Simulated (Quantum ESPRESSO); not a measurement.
# Be4AlCr: parallel moments in the primitive cell, part 2 of 2

Wanted: the size of the moments of Be4AlCr in the parallel state.

Quantum ESPRESSO 7.5; PBE; plane waves with GBRV 1.5 PBE potentials, no spin-orbit coupling.

So far, absolute magnetization (μB): step 2 (run 1 (ferro +)) 3.28.

### Step 3. Run 2 (no spin polarisation)

Input file pw.py:

```python
from ase import Atoms
from ase.calculators.espresso import Espresso, EspressoProfile

atoms = Atoms(['Be', 'Be', 'Be', 'Be', 'Al', 'Cr'],
    cell=[[0.0, 3.085597, 3.085597],
         [3.085597, 0.0, 3.085597],
         [3.085597, 3.085597, 0.0]],
    scaled_positions=[[0.37339667, 0.37339667, 0.37339667],
         [0.87981, 0.37339667, 0.37339667],
         [0.37339667, 0.37339667, 0.87981],
         [0.37339667, 0.87981, 0.37339667],
         [0.75, 0.75, 0.75],
         [0.0, 0.0, 0.0]],
    pbc=True)
input_data = {
    'control': {'calculation': 'scf', 'prefix': 'pwscf', 'outdir': './tmp', 'disk_io': 'nowf'},
    'system': {'ecutwfc': 40.0, 'ecutrho': 480.0, 'nbnd': 26, 'occupations': 'smearing', 'smearing': 'mp', 'degauss': 0.00999582},
    'electrons': {'conv_thr': 1.2e-08, 'electron_maxstep': 150, 'mixing_beta': 0.3},
}
atoms.calc = Espresso(
    profile=EspressoProfile(command='mpirun -n 2 pw.x -nk 2', pseudo_dir='pseudo'),
    pseudopotentials={'Be': 'be_pbe_v1.4.uspp.F.UPF', 'Al': 'al_pbe_v1.uspp.F.UPF', 'Cr': 'cr_pbe_v1.5.uspp.F.UPF'},
    input_data=input_data,
    kpts=(8, 8, 8),
    koffset=(0, 0, 0))
energy = atoms.get_potential_energy(force_consistent=True)
print(f'free energy: {energy:.6f} eV')
```

Launch:

```sh
OMP_NUM_THREADS=1 python3 pw.py > pw.log
```

The log of the run:

```text
[banner, memory and clock lines left out]
free energy: -4016.265767 eV

--- espresso.pwo ---
Program PWSCF v.7.5 starts

Warning: card &CELL ignored
Warning: card &FCP ignored
Warning: card &RISM ignored

     Message from routine setup:
     using ibrav=0 with symmetry is DISCOURAGED, use correct ibrav instead

     bravais-lattice index     =            0
     lattice parameter (alat)  =       8.2462  a.u.
     unit-cell volume          =     396.5009 (a.u.)^3
     number of atoms/cell      =            6
     number of atomic types    =            3
     number of electrons       =        33.00
     number of Kohn-Sham states=           26
     kinetic-energy cutoff     =      40.0000  Ry
     charge density cutoff     =     480.0000  Ry
     scf convergence threshold =      1.2E-08
     mixing beta               =       0.3000
     number of iterations used =            8  plain     mixing
     Exchange-correlation=  SLA  PW   PBX  PBC
                           (   1   4   3   4   0   0   0)

     celldm(1)=   8.246185  celldm(2)=   0.000000  celldm(3)=   0.000000
     celldm(4)=   0.000000  celldm(5)=   0.000000  celldm(6)=   0.000000

     crystal axes: (cart. coord. in units of alat)
               a(1) = (   0.000000   0.707107   0.707107 )
               a(2) = (   0.707107   0.000000   0.707107 )
               a(3) = (   0.707107   0.707107   0.000000 )

     reciprocal axes: (cart. coord. in units 2 pi/alat)
               b(1) = ( -0.707107  0.707107  0.707107 )
               b(2) = (  0.707107 -0.707107  0.707107 )
               b(3) = (  0.707107  0.707107 -0.707107 )

     PseudoPot. # 1 for Be read from file:
     be_pbe_v1.4.uspp.F.UPF
     Pseudo is Ultrasoft, Zval =  4.0

     PseudoPot. # 2 for Al read from file:
     al_pbe_v1.uspp.F.UPF
     Pseudo is Ultrasoft + core correction, Zval =  3.0

     PseudoPot. # 3 for Cr read from file:
     cr_pbe_v1.5.uspp.F.UPF
     Pseudo is Ultrasoft + core correction, Zval = 14.0

     atomic species   valence    mass     pseudopotential
     Be                4.00     9.01218     Be( 1.00)
     Al                3.00    26.98154     Al( 1.00)
     Cr               14.00    51.99610     Cr( 1.00)

     24 Sym. Ops. (no inversion) found

   Cartesian axes

     site n.     atom                  positions (alat units)
         1        Be     tau(   1) = (   0.5280626   0.5280626   0.5280626  )
         2        Be     tau(   2) = (   0.5280626   0.8861509   0.8861509  )
         3        Be     tau(   3) = (   0.8861509   0.8861509   0.5280626  )
         4        Be     tau(   4) = (   0.8861509   0.5280626   0.8861509  )
         5        Al     tau(   5) = (   1.0606602   1.0606602   1.0606602  )
         6        Cr     tau(   6) = (   0.0000000   0.0000000   0.0000000  )

     number of k points=    29  Methfessel-Paxton smearing, width (Ry)=  0.0100
                       cart. coord. in units 2pi/alat
        k(    1) = (   0.0000000   0.0000000   0.0000000), wk =   0.0039062
        k(    2) = (   0.0883883   0.0883883  -0.0883883), wk =   0.0312500
        k(    3) = (   0.1767767   0.1767767  -0.1767767), wk =   0.0312500
        k(    4) = (   0.2651650   0.2651650  -0.2651650), wk =   0.0312500
        k(    5) = (  -0.3535534  -0.3535534   0.3535534), wk =   0.0156250
        [... 24 further k-points ...]

     Dense  grid:    70481 G-vectors     FFT dimensions: (  60,  60,  60)

     Smooth grid:    13539 G-vectors     FFT dimensions: (  36,  36,  36)

     Check: negative core charge=   -0.000005

     Initial potential from superposition of free atoms

     starting charge      31.9969, renormalised to      33.0000

     negative rho (up, down):  5.920E-04 0.000E+00
     Starting wfcs are   34 randomized atomic wfcs

     Self-consistent Calculation

     iteration #  1     ecut=    40.00 Ry     beta= 0.30
     Davidson diagonalization with overlap
     ethr =  1.00E-02,  avg # of iterations =  3.1

     negative rho (up, down):  7.096E-04 0.000E+00

     total energy              =    -294.70713265 Ry
     estimated scf accuracy    <       1.44268980 Ry

     iteration #  2     ecut=    40.00 Ry     beta= 0.30
     Davidson diagonalization with overlap
     ethr =  4.37E-03,  avg # of iterations =  2.1

     negative rho (up, down):  6.005E-04 0.000E+00

     total energy              =    -294.54937724 Ry
     estimated scf accuracy    <       7.93516816 Ry

     [... further iterations left out ...]

     iteration # 10     ecut=    40.00 Ry     beta= 0.30
     Davidson diagonalization with overlap
     ethr =  6.38E-10,  avg # of iterations =  2.0

     negative rho (up, down):  5.781E-04 0.000E+00

     total energy              =    -295.19011503 Ry
     estimated scf accuracy    <       0.00000004 Ry

     iteration # 11     ecut=    40.00 Ry     beta= 0.30
     Davidson diagonalization with overlap
     ethr =  1.07E-10,  avg # of iterations =  1.6

     negative rho (up, down):  5.781E-04 0.000E+00

     End of self-consistent calculation

     [... lines left out ...]
     the Fermi energy is    10.0662 ev

!    total energy              =    -295.19011504 Ry
     estimated scf accuracy    <          5.5E-09 Ry
     smearing contrib. (-TS)   =      -0.00122399 Ry
     internal energy E=F+TS    =    -295.18889104 Ry

     The total energy is F=E-TS. E is the sum of the following terms:
     one-electron contribution =    -164.55910834 Ry
     hartree contribution      =      76.44821667 Ry
     xc contribution           =     -47.17741359 Ry
     ewald contribution        =    -159.90058579 Ry

     convergence has been achieved in  11 iterations
```

Wall time 22 s (2 MPI ranks of Arm Neoverse V1, shared host); peak memory 0.5 GiB.

Read from the output:

```
smearing term TS : 0.01665 eV
final state      : non-magnetic (no spin polarisation)
```

### Step 4. Energies of the orders

An order is kept where moments of 0.15 μB or more survive with the typed signs; meshes match where a doubled cell samples the same k points as the first cell.

Orders:

```
               start    final state  typed order kept  energy over the lowest (meV a seeded atom)  largest site moment (μB)  net moment (μB a cell of the first run)  mesh matched  CPU time (s)
             ferro +  ferromagnetic               yes                                           0                     2.486                                    3.001           yes            85
no spin polarisation   non-magnetic                 -                                       534.6                         0                                        0           yes         43.67
```

### Step 5. Summary of results

```yaml
state_found: ferromagnetic (from ferro +)
largest_site_moment: 2.49 μB
state_without_moments: 535 meV a seeded atom higher
```

In words: No opposed start was run, so this says nothing of the order that the crystal takes. The smearing is not Fermi–Dirac, so its width is no temperature.

[Logs and program files are shortened in this print: banners, set-up blocks, solver, clock and traceback lines can be left out without a mark of their own.]

[Logs are printed without paths, hosts, clocks, repeated set-up lines and the standing remarks that a program may print on its own settings, such as how far it seeks lower states.]

[Hosts, paths, dates, database ids (printed as entryN), source tags and the programs' standing remarks are cut or masked in the printed files.]

[Where a cell is said to come from a database of computed structures, the database is the Materials Project.]
